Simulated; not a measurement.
System: C6H13 (charge 0, doublet). It need not be the lowest isomer of its formula. 
Coordinates optimised at B3LYP-D3(BJ)/def2-TZVP:
```xyz
19

C      2.5410     0.0513    -0.5956
C      1.1479     0.4935    -0.8512
C      0.0874    -0.1998     0.0207
C      0.2830     0.1505     1.4961
C     -1.3214     0.1445    -0.4761
C     -2.4472    -0.6088     0.2279
H      3.3831     0.6992    -0.7945
H      2.7497    -0.9774    -0.3303
H      1.0678     1.5796    -0.7237
H      0.8913     0.3100    -1.9081
H      0.2263    -1.2827    -0.0950
H      1.3040    -0.0636     1.8154
H     -0.3935    -0.4108     2.1409
H      0.0994     1.2162     1.6629
H     -1.3710    -0.0642    -1.5493
H     -1.4793     1.2237    -0.3685
H     -2.2968    -1.6893     0.1605
H     -2.5127    -0.3487     1.2852
H     -3.4132    -0.3798    -0.2257
```
Charge 0, spin multiplicity 2.

Property: atomisation energy (electronic, to ground-state atoms), in eV. Correlated levels leave the core frozen unless marked. UHF or UKS for open shells. Spin-orbit coupling is left out. Non-relativistic. The coupled-cluster limit lacks core correlation, which all-electron functionals hold. CBS(X,Y): correlation extrapolated as X^-3; Hartree-Fock from the larger set. The bracket is a focal-point correction in the basis named.

```
level                                                     program  atomisation energy (eV)  minus last row
-------------------------------------------------  --------------  -----------------------  --------------
HF/6-31G                                                  unnamed                    57.03          -20.21
PBE/def2-TZVPD                                            unnamed                    78.18            0.94
PBE-D3(BJ)/def2-TZVPD                             unnamed + dftd3                    78.60            1.36
BLYP-D3(BJ)/def2-TZVPD                            unnamed + dftd3                    76.77           -0.47
BLYP-D4/def2-TZVPD                                unnamed + dftd4                    76.77           -0.47
BLYP/def2-TZVPD                                           unnamed                    75.92           -1.32
revPBE-D3(BJ)/def2-TZVPD                          unnamed + dftd3                    76.82           -0.42
B97M-V/def2-TZVPD                                         unnamed                    77.27            0.03
PBE0/STO-3G                                               unnamed                    93.55           16.31
PBE0/6-31G*                                               unnamed                    77.86            0.62
PBE0-D3(BJ)/def2-TZVP                             unnamed + dftd3                    77.87            0.63
CAM-B3LYP/def2-TZVPD                                      unnamed                    77.30            0.06
wB97M-V/def2-TZVPD                                        unnamed                    77.32            0.08
B2GP-PLYP/def2-TZVPD                                      unnamed                    76.16           -1.08
SCS-MP2/STO-3G                                            unnamed                    81.01            3.77
SCS-MP2/6-31G*                                            unnamed                    70.92           -6.32
CCSD/6-31G                                                unnamed                    67.53           -9.71
CCSD(T)/STO-3G                                            unnamed                    81.56            4.32
CCSD(T)/6-31G                                             unnamed                    67.86           -9.38
CCSD(T)/cc-pVDZ                                           unnamed                    72.29           -4.95
RI-MP2/CBS(cc-pVTZ,cc-pVQZ)+[CCSD(T)-MP2]/cc-pVTZ         unnamed                    77.24            0.00
```
